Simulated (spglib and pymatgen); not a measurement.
## KSb(PO4)2: a form to analyse

A powder of KSb(PO$_{4}$)$_{2}$ is trigonal.

Simulated powder pattern, Mo Kα, λ = 0.71073 Å (kinematic, ideal powder, no thermal factors, no anomalous dispersion; the 18 strongest lines at most, above 1 %, up to 2θ = 45°):

```
2θ (°)  I/Imax (%)
------  ----------
4.73            78
9.46           6.9
9.83            18
10.20          7.6
11.58          100
14.72          8.1
15.95           21
16.84           26
18.58           11
19.35           16
20.48           14
23.27           11
25.49           14
26.63           16
28.87          8.9
29.30          8.3
29.38           11
36.09          7.4
```

Question: Assign Miller indices and find the cell.

Answer: Centring R, a = 4.854 Å, b = 4.854 Å, c = 25.847 Å, α = 90.00°, β = 90.00°, γ = 120.00°. Lines: 4.73° (0003), 9.46° (0006), 9.83° (1 0 -1 1), 10.20° (0 1 -1 2), 11.58° (1 0 -1 4), 14.72° (1 0 -1 7), 15.95° (0 1 -1 8), 16.84° (1 1 -2 0), 18.58° (1 0 -1 10), 19.35° (1 1 -2 6)+(2 -1 -1 6), 20.48° (0 2 -2 4), 23.27° (2 0 -2 8), 25.49° (2 -1 -1 12)+(1 1 -2 12), 26.63° (3 -1 -2 4)+(2 1 -3 4), 28.87° (3 -2 -1 8)+(1 2 -3 8), 29.30° (2 -1 -1 15)+(1 1 -2 15), 29.38° (3 0 -3 0), 36.09° (4 -3 -1 4)+(1 3 -4 4). The structure behind the pattern has space group R-3, hexagonal axes (No. 148); the lines alone need not fix it.

Structure: Materials Project mp-554155, relaxed with DFT. Worked out with spglib and pymatgen to 0.01 Å.
